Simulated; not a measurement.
We look at the energy change on adding 3 F to slab B from F2 (gas). Reaction: cell B + 3/2 F2 (gas) → cell A. A negative value means that the right-hand side lies lower.

Cell A: a slab of ZnO (wurtzite, P6₃mc) cut along (1 0 -1 0), 68 atoms, rectangular cell of 6.56 × 10.59 Å (69.4 Å²), symmetry P1 within 0.02 Å, 10.7 Å thick under 17 Å of vacuum, in-plane vectors held at the crystal's; planes from bottom to top: Zn4O4 × 8 | F4, its two faces unlike (dipole correction applied); added, foreign or displaced atoms, above the top plane: four times F bound to 1 Zn at 1.82 Å; partly filled levels (a metallic host or states in the gap) with PBE; against B it holds 3 F more, on a cell with eight atoms a plane; spin state with PBE: parallel moments, net moment 3.8 μB a cell, k-point mesh 4×2×1.
```yaml
crystal:
  lattice:
    - [6.55878, 0.00000, 0.00000]
    - [0.00000, 10.58649, 0.00000]
    - [0.00000, 0.00000, 27.25221]
  atoms:
    - { symbol: Zn, position: [0.24942, 0.98785, 0.32401] }
    - { symbol: Zn, position: [0.49940, 0.21971, 0.30653] }
    - { symbol: O, position: [0.24934, 0.29933, 0.32836] }
    - { symbol: O, position: [0.49937, 0.04671, 0.29384] }
    - { symbol: Zn, position: [0.99926, 0.99114, 0.43132] }
    - { symbol: Zn, position: [0.24936, 0.23741, 0.40071] }
    - { symbol: O, position: [0.99936, 0.30106, 0.43257] }
    - { symbol: O, position: [0.24928, 0.04954, 0.39638] }
    - { symbol: Zn, position: [0.74893, 0.99186, 0.53592] }
    - { symbol: Zn, position: [0.99926, 0.24153, 0.50359] }
    - { symbol: O, position: [0.74928, 0.30355, 0.53596] }
    - { symbol: O, position: [0.99901, 0.05218, 0.50048] }
    - { symbol: Zn, position: [0.49836, 0.00632, 0.64197] }
    - { symbol: Zn, position: [0.74906, 0.24780, 0.61045] }
    - { symbol: O, position: [0.49910, 0.33169, 0.63099] }
    - { symbol: O, position: [0.74861, 0.06189, 0.60293] }
    - { symbol: Zn, position: [0.24937, 0.48786, 0.32396] }
    - { symbol: Zn, position: [0.49935, 0.71960, 0.30651] }
    - { symbol: O, position: [0.24941, 0.79932, 0.32835] }
    - { symbol: O, position: [0.49943, 0.54662, 0.29380] }
    - { symbol: Zn, position: [0.99953, 0.49112, 0.43127] }
    - { symbol: Zn, position: [0.24929, 0.73742, 0.40070] }
    - { symbol: O, position: [0.99929, 0.80108, 0.43256] }
    - { symbol: O, position: [0.24950, 0.54956, 0.39634] }
    - { symbol: Zn, position: [0.74987, 0.49190, 0.53588] }
    - { symbol: Zn, position: [0.99903, 0.74156, 0.50359] }
    - { symbol: O, position: [0.74907, 0.80352, 0.53598] }
    - { symbol: O, position: [0.99981, 0.55220, 0.50043] }
    - { symbol: Zn, position: [0.50051, 0.50641, 0.64191] }
    - { symbol: Zn, position: [0.74814, 0.74772, 0.61049] }
    - { symbol: O, position: [0.49808, 0.83164, 0.63097] }
    - { symbol: O, position: [0.75105, 0.56185, 0.60290] }
    - { symbol: Zn, position: [0.74933, 0.98785, 0.32401] }
    - { symbol: Zn, position: [0.99940, 0.21959, 0.30651] }
    - { symbol: O, position: [0.74945, 0.29933, 0.32836] }
    - { symbol: O, position: [0.99937, 0.04660, 0.29384] }
    - { symbol: Zn, position: [0.49929, 0.99112, 0.43131] }
    - { symbol: Zn, position: [0.74935, 0.23743, 0.40071] }
    - { symbol: O, position: [0.49934, 0.30108, 0.43257] }
    - { symbol: O, position: [0.74927, 0.04956, 0.39637] }
    - { symbol: Zn, position: [0.24897, 0.99189, 0.53593] }
    - { symbol: Zn, position: [0.49930, 0.24157, 0.50359] }
    - { symbol: O, position: [0.24926, 0.30356, 0.53595] }
    - { symbol: O, position: [0.49901, 0.05220, 0.50047] }
    - { symbol: Zn, position: [0.99836, 0.00634, 0.64198] }
    - { symbol: Zn, position: [0.24918, 0.24783, 0.61042] }
    - { symbol: O, position: [0.99912, 0.33162, 0.63099] }
    - { symbol: O, position: [0.24858, 0.06192, 0.60294] }
    - { symbol: Zn, position: [0.74948, 0.48786, 0.32397] }
    - { symbol: Zn, position: [0.99934, 0.71972, 0.30652] }
    - { symbol: O, position: [0.74929, 0.79932, 0.32835] }
    - { symbol: O, position: [0.99942, 0.54675, 0.29379] }
    - { symbol: Zn, position: [0.49951, 0.49114, 0.43127] }
    - { symbol: Zn, position: [0.74930, 0.73739, 0.40070] }
    - { symbol: O, position: [0.49931, 0.80106, 0.43256] }
    - { symbol: O, position: [0.74951, 0.54953, 0.39634] }
    - { symbol: Zn, position: [0.24985, 0.49192, 0.53588] }
    - { symbol: Zn, position: [0.49907, 0.74156, 0.50360] }
    - { symbol: O, position: [0.24904, 0.80353, 0.53596] }
    - { symbol: O, position: [0.49981, 0.55220, 0.50044] }
    - { symbol: Zn, position: [0.00057, 0.50631, 0.64196] }
    - { symbol: Zn, position: [0.24808, 0.74777, 0.61045] }
    - { symbol: O, position: [0.99810, 0.83163, 0.63102] }
    - { symbol: O, position: [0.25091, 0.56190, 0.60289] }
    - { symbol: F, position: [0.49845, 0.13410, 0.68685] }
    - { symbol: F, position: [0.50753, 0.63434, 0.68672] }
    - { symbol: F, position: [0.99831, 0.13423, 0.68682] }
    - { symbol: F, position: [0.00744, 0.63414, 0.68680] }
```

Cell B: a slab of ZnO (wurtzite, P6₃mc) cut along (1 0 -1 0), 65 atoms, rectangular cell of 6.56 × 10.59 Å (69.4 Å²), symmetry Pm within 0.02 Å, 11.2 Å thick under 16 Å of vacuum, in-plane vectors held at the crystal's; planes from bottom to top: Zn8O8 | Zn4O4 × 4 | Zn8O8 | F, its two faces unlike (dipole correction applied); added, foreign or displaced atoms, above the top plane: F bound to 1 Zn at 1.82 Å; partly filled levels (a metallic host or states in the gap) with PBE; spin state with PBE: net moment 0.5 μB a cell, k-point mesh 4×2×1.
```
CELL_PARAMETERS angstrom
      6.55878     0.00000     0.00000
      0.00000    10.58649     0.00000
      0.00000     0.00000    27.25221
ATOMIC_POSITIONS crystal
  Zn 0.24981 0.99951 0.32308
  Zn 0.50000 0.23124 0.30596
  O  0.24997 0.31093 0.32787
  O  0.50000 0.05842 0.29314
  Zn 0.00000 0.00280 0.43078
  Zn 0.24997 0.24875 0.40015
  O  0.00000 0.31186 0.43238
  O  0.24963 0.06102 0.39578
  Zn 0.74673 0.00243 0.53522
  Zn 0.00000 0.25103 0.50353
  O  0.75041 0.31240 0.53650
  O  0.00000 0.06174 0.50072
  Zn 0.50000 0.99366 0.64602
  Zn 0.74712 0.24728 0.61152
  O  0.50000 0.32131 0.63554
  O  0.74777 0.06192 0.60505
  Zn 0.25006 0.49924 0.32246
  Zn 0.50000 0.73118 0.30474
  O  0.25006 0.81080 0.32670
  O  0.50000 0.55801 0.29239
  Zn 0.00000 0.50148 0.42925
  Zn 0.25008 0.74916 0.39882
  O  0.00000 0.81262 0.43070
  O  0.25005 0.56114 0.39516
  Zn 0.75070 0.49943 0.53209
  Zn 0.00000 0.75333 0.50116
  O  0.75057 0.81345 0.53414
  O  0.00000 0.56321 0.49912
  Zn 0.50000 0.49353 0.62477
  Zn 0.75151 0.75789 0.60671
  O  0.50000 0.81752 0.63335
  O  0.75283 0.56853 0.60308
  Zn 0.75019 0.99951 0.32308
  Zn 0.00000 0.23124 0.30591
  O  0.75003 0.31093 0.32787
  O  0.00000 0.05847 0.29299
  Zn 0.50000 0.00262 0.43025
  Zn 0.75003 0.24875 0.40015
  O  0.50000 0.31237 0.43224
  O  0.75037 0.06102 0.39578
  Zn 0.25327 0.00243 0.53522
  Zn 0.50000 0.25278 0.50337
  O  0.24959 0.31240 0.53650
  O  0.50000 0.06329 0.49993
  Zn 0.00000 0.98939 0.62849
  Zn 0.25288 0.24728 0.61152
  O  0.00000 0.31392 0.63725
  O  0.25223 0.06192 0.60505
  Zn 0.74994 0.49924 0.32246
  Zn 0.00000 0.73118 0.30481
  O  0.74994 0.81080 0.32670
  O  0.00000 0.55803 0.29245
  Zn 0.50000 0.50201 0.42939
  Zn 0.74992 0.74916 0.39882
  O  0.50000 0.81243 0.43093
  O  0.74995 0.56114 0.39516
  Zn 0.24930 0.49943 0.53209
  Zn 0.50000 0.75332 0.50155
  O  0.24943 0.81345 0.53414
  O  0.50000 0.56311 0.49949
  Zn 0.00000 0.48672 0.62581
  Zn 0.24849 0.75789 0.60671
  O  0.00000 0.81383 0.63732
  O  0.24717 0.56853 0.60308
  F  0.50000 0.08780 0.70172
```

Reference: an isolated F2 molecule (singlet) in a box of 11 × 11 × 13 Å.

All numbers come from an electronic-structure code, plane waves with PAW, the program's default PAW set, cutoff 420 eV, 500 eV for r2SCAN. The structures are at rest with PBE, within the held lattices; other levels are single points on them. Neutral cells; Fermi-Dirac smearing of at most 0.05 eV in the solids, energies taken to zero width. The lattices are those relaxed with PBE, so at other levels the solids can be strained, which adds to the spread. Larger cells are relaxed from a start prepared with the learned potential CHGNet, on a coarser mesh till forces fall under 0.03 eV/Å, which some starts already meet. A dispersion term (D3(BJ), or D4 for r2SCAN) was computed beside these levels and is taken off wherever the name lacks it. The PAW files were made for PBE and serve at the other functionals too. Space groups of crystals are read within 0.01 Å. Static lattices, no vibrational contributions. No structure search was made; lower ones may exist. No search over spin orders was made beyond those shown. No correction for cell size. Cell B has symmetry Pm within 0.02 Å and got no random move, so less symmetric positions, which may lie lower, weren't tried.

Give the value at the level r2SCAN.

-4.00 eV, for cell B + 3/2 F2 (gas) → cell A.

List the value at the remaining levels and say how far they part.


| Method | value (eV) | less r2SCAN |
|---|---|---|
| PBE | -3.41 | 0.59 |

The levels shown span 0.59 eV, from r2SCAN (-4.00) to PBE (-3.41).
